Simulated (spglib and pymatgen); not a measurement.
Space group Cmcm (No. 63); a = 3.956 Å, b = 10.187 Å, c = 5.644 Å, α = β = γ = 90.00°

```
atom  site  symmetry       x       y       z
----  ----  --------  ------  ------  ------
Er      4c       m2m  0.0000  0.6953  0.2500
Al      4a     2/m..  0.0000  0.0000  0.0000
Si      4c       m2m  0.0000  0.4004  0.2500
```

### Question
List the strongest reflections for Co Kα radiation (λ = 1.79026 Å).

### Answer
Simulated powder pattern, Co Kα, λ = 1.79026 Å (kinematic, ideal powder, no thermal factors, no anomalous dispersion; the 30 strongest lines at most, above 1 %, up to 2θ = 90°):

```json
[
 {"2θ (°)": "20.24", "I/Imax (%)": "34", "hkl": "(020)"},
 {"2θ (°)": "27.39", "I/Imax (%)": "25", "hkl": "(021)"},
 {"2θ (°)": "28.09", "I/Imax (%)": "11", "hkl": "(110)"},
 {"2θ (°)": "33.71", "I/Imax (%)": "100", "hkl": "(111)"},
 {"2θ (°)": "36.99", "I/Imax (%)": "29", "hkl": "(002)"},
 {"2θ (°)": "40.66", "I/Imax (%)": "50", "hkl": "(130)"},
 {"2θ (°)": "42.52", "I/Imax (%)": "30", "hkl": "(022)"},
 {"2θ (°)": "44.90", "I/Imax (%)": "30", "hkl": "(131)"},
 {"2θ (°)": "45.36", "I/Imax (%)": "38", "hkl": "(041)"},
 {"2θ (°)": "47.08", "I/Imax (%)": "23", "hkl": "(112)"},
 {"2θ (°)": "53.81", "I/Imax (%)": "18", "hkl": "(200)"},
 {"2θ (°)": "56.12", "I/Imax (%)": "20", "hkl": "(132)"},
 {"2θ (°)": "58.08", "I/Imax (%)": "5.1", "hkl": "(220)"},
 {"2θ (°)": "59.23", "I/Imax (%)": "6.8", "hkl": "(150)"},
 {"2θ (°)": "60.96", "I/Imax (%)": "3.2", "hkl": "(023)"},
 {"2θ (°)": "61.42", "I/Imax (%)": "6.3", "hkl": "(221)"},
 {"2θ (°)": "64.57", "I/Imax (%)": "17", "hkl": "(113)"},
 {"2θ (°)": "66.81", "I/Imax (%)": "10", "hkl": "(061)"},
 {"2θ (°)": "67.09", "I/Imax (%)": "11", "hkl": "(202)"},
 {"2θ (°)": "70.88", "I/Imax (%)": "14", "hkl": "(222)"},
 {"2θ (°)": "71.92", "I/Imax (%)": "17", "hkl": "(152)"},
 {"2θ (°)": "72.19", "I/Imax (%)": "7.8", "hkl": "(133)"},
 {"2θ (°)": "72.53", "I/Imax (%)": "9.9", "hkl": "(043)"},
 {"2θ (°)": "72.96", "I/Imax (%)": "20", "hkl": "(241)"},
 {"2θ (°)": "78.75", "I/Imax (%)": "6.0", "hkl": "(004)"},
 {"2θ (°)": "81.90", "I/Imax (%)": "4.9", "hkl": "(170)"},
 {"2θ (°)": "82.34", "I/Imax (%)": "2.0", "hkl": "(024)"},
 {"2θ (°)": "84.80", "I/Imax (%)": "9.4", "hkl": "(171)"},
 {"2θ (°)": "85.64", "I/Imax (%)": "2.6", "hkl": "(223)"},
 {"2θ (°)": "89.26", "I/Imax (%)": "7.6", "hkl": "(311)"}
]
```

Coordinates from mp-1206326 of the Materials Project (computed, not measured). By spglib and pymatgen, symprec 0.01 Å.
